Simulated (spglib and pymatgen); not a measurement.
## Sr$_{8}$Rh$_{5}$ in Pm-3m

Space group Pm-3m (No. 221); a = b = c = 7.259 Å, α = β = γ = 90.00°

```
atom  site  symmetry       x       y       z
----  ----  --------  ------  ------  ------
Sr      8g       .3m  0.2511  0.2511  0.2511
Rh      1a      m-3m  0.0000  0.0000  0.0000
Rh      3c    4/mm.m  0.0000  0.5000  0.5000
Rh      1b      m-3m  0.5000  0.5000  0.5000
```

The cell is strained by -2 % along [001]; perpendicular directions and fractional coordinates are kept.

### Question
What space group results, and how do the sites split?

### Answer
Tetragonal, point group 4/mmm (order 16, from 48), Pearson symbol tP13. Sites in one of the equivalent settings:

Space group P4/mmm (No. 123); a = 7.2587 Å, b = 7.2587 Å, c = 7.1136 Å, α = 90.00°, β = 90.00°, γ = 90.00°

```json
[
 {"atom": "Sr", "site": "8r", "symmetry": "..m", "x": "0.2511", "y": "0.2511", "z": "0.2511"},
 {"atom": "Rh", "site": "1a", "symmetry": "4/mmm", "x": "0.0000", "y": "0.0000", "z": "0.0000"},
 {"atom": "Rh", "site": "1c", "symmetry": "4/mmm", "x": "0.5000", "y": "0.5000", "z": "0.0000"},
 {"atom": "Rh", "site": "2e", "symmetry": "mmm.", "x": "0.0000", "y": "0.5000", "z": "0.5000"},
 {"atom": "Rh", "site": "1d", "symmetry": "4/mmm", "x": "0.5000", "y": "0.5000", "z": "0.5000"}
]
```

Structure: Materials Project mp-1103521, relaxed with DFT. (spglib and pymatgen; tolerance 0.01 Å.)
